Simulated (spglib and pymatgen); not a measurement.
**YbZn: one structure**

This cell was written in a non-standard basis with a shifted origin.

```yaml
crystal:
  lattice:
    - [-3.61177, 3.61177, -3.61177]
    - [0.00000, 3.61177, 3.61177]
    - [3.61177, 3.61177, 3.61177]
  atoms:
    - { symbol: Yb, position: [0.62167, 0.43039, 0.14742] }
    - { symbol: Yb, position: [0.12167, 0.43039, 0.64742] }
    - { symbol: Zn, position: [0.12167, 0.43039, 0.14742] }
    - { symbol: Zn, position: [0.62167, 0.43039, 0.64742] }
```

Question: Find the space group, the conventional cell and the occupied Wyckoff positions.

Answer: Cubic, point group m-3m, Pearson symbol cP2, CsCl type structure; the primitive cell holds 2 atoms. Sites, in one of the equivalent choices of origin:

Space group Pm-3m (No. 221); a = b = c = 3.612 Å, α = β = γ = 90.00°

```json
[
 {"atom": "Yb", "site": "1a", "symmetry": "m-3m", "x": "0.0000", "y": "0.0000", "z": "0.0000"},
 {"atom": "Zn", "site": "1b", "symmetry": "m-3m", "x": "0.5000", "y": "0.5000", "z": "0.5000"}
]
```

Structure: Materials Project mp-1703, relaxed with DFT. Worked out with spglib and pymatgen to 0.01 Å.
